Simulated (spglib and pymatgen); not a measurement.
Space group Pnma (No. 62); a = 7.018 Å, b = 4.263 Å, c = 8.123 Å, α = 90.00°, β = 90.00°, γ = 90.00°

| atom | site | symmetry | x | y | z |
|---|---|---|---|---|---|
| Nd | 4c | .m. | 0.0375 | 0.2500 | 0.6811 |
| Al | 4c | .m. | 0.1327 | 0.2500 | 0.0594 |
| Rh | 4c | .m. | 0.2718 | 0.2500 | 0.3838 |

Decompose the zone-centre vibrations into irreducible representations and say which are IR or Raman active.

Point group mmm, 12 atoms in the primitive cell, 36 modes. Γ = 6Ag + 3B1g + 6B2g + 3B3g + 3Au + 6B1u + 3B2u + 6B3u. Acoustic: B1u + B2u + B3u. IR active: 5B1u + 2B2u + 5B3u. Raman active: 6Ag + 3B1g + 6B2g + 3B3g. Silent: 3Au. (Labels as in phonopy's character tables, standard setting.)

The structure is the DFT-relaxed one (GGA, GGA+U or r2SCAN) of Materials Project entry mp-1209843. Worked out with spglib and pymatgen to 0.01 Å.
